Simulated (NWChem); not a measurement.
```json
[
 {"": "A", "SMILES": "CB(F)CC#N", "formula": "C3H5BFN", "geometry optimised at": "PBE-D3(BJ)/def2-SVP"},
 {"": "B", "SMILES": "FB1C=CCN1", "formula": "C3H5BFN", "geometry optimised at": "B3LYP/6-31G* (spherical d)"},
 {"": "C", "SMILES": "[AsH2][AlH][F]", "formula": "AlAsH3F", "geometry optimised at": "PBE0/def2-SVP"},
 {"": "D", "SMILES": "[Al]([OH])([GeH3])[F]", "formula": "AlGeH4OF", "geometry optimised at": "B3LYP/6-31G* (spherical d)"}
]
```

Task: Rank by dipole moment, lowest first, as NWChem gives it at PBE/6-31G*. Flexible species stand in one conformer each, which need not be the lowest.

Result: D (0.68 D), C (1.19 D), B (2.43 D), A (2.87 D)
